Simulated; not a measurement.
Bond stretch in BH, singlet.

Levels: CASSCF(4,5)/aug-cc-pVTZ; RCCSD = CCSD on RHF/aug-cc-pVTZ, frozen core run with an electronic-structure code.

The active space was taken from AVAS on the full valence shells. The lowest solution found at each distance is kept, so the active orbitals can change their character along the curve. Natural occupation numbers of the active orbitals and the T1 diagnostic of RCCSD:

```json
[
 {"R / Å": "0.99", "occupations": "1.99 1.84 0.08 0.08 0.01", "T1": "0.013"},
 {"R / Å": "1.04", "occupations": "1.99 1.84 0.08 0.08 0.01", "T1": "0.013"},
 {"R / Å": "1.12", "occupations": "1.99 1.84 0.08 0.08 0.01", "T1": "0.013"},
 {"R / Å": "1.16", "occupations": "1.98 1.84 0.08 0.08 0.02", "T1": "0.013"},
 {"R / Å": "1.22", "occupations": "1.98 1.85 0.08 0.08 0.02", "T1": "0.014"},
 {"R / Å": "1.24", "occupations": "1.98 1.85 0.08 0.08 0.02", "T1": "0.014"},
 {"R / Å": "1.28", "occupations": "1.98 1.85 0.08 0.08 0.02", "T1": "0.014"},
 {"R / Å": "1.31", "occupations": "1.98 1.85 0.08 0.08 0.02", "T1": "0.014"},
 {"R / Å": "1.39", "occupations": "1.97 1.85 0.07 0.07 0.03", "T1": "0.015"},
 {"R / Å": "1.45", "occupations": "1.97 1.85 0.07 0.07 0.03", "T1": "0.015"},
 {"R / Å": "1.53", "occupations": "1.96 1.85 0.07 0.07 0.04", "T1": "0.016"},
 {"R / Å": "1.65", "occupations": "1.95 1.85 0.07 0.07 0.06", "T1": "0.018"},
 {"R / Å": "1.87", "occupations": "1.92 1.85 0.09 0.07 0.07", "T1": "0.024"},
 {"R / Å": "2.09", "occupations": "1.90 1.82 0.15 0.07 0.07", "T1": "0.034"},
 {"R / Å": "2.20", "occupations": "1.89 1.80 0.18 0.06 0.06", "T1": "0.041"},
 {"R / Å": "2.46", "occupations": "1.89 1.72 0.27 0.06 0.06", "T1": "0.063"},
 {"R / Å": "2.73", "occupations": "1.89 1.61 0.39 0.06 0.06", "T1": "0.092"},
 {"R / Å": "3.00", "occupations": "1.89 1.48 0.52 0.06 0.06", "T1": "—"},
 {"R / Å": "3.34", "occupations": "1.89 1.33 0.66 0.06 0.06", "T1": "—"}
]
```

A dash means that the run gave no value there, or that the column was ended at a point which the program doubted or which failed a test of continuity chosen for this set; such a test can also cut sound points.

The T1 diagnostic of CCSD on the restricted reference of RCCSD exceeds 0.045 at 2.46 to 4.94 Å.
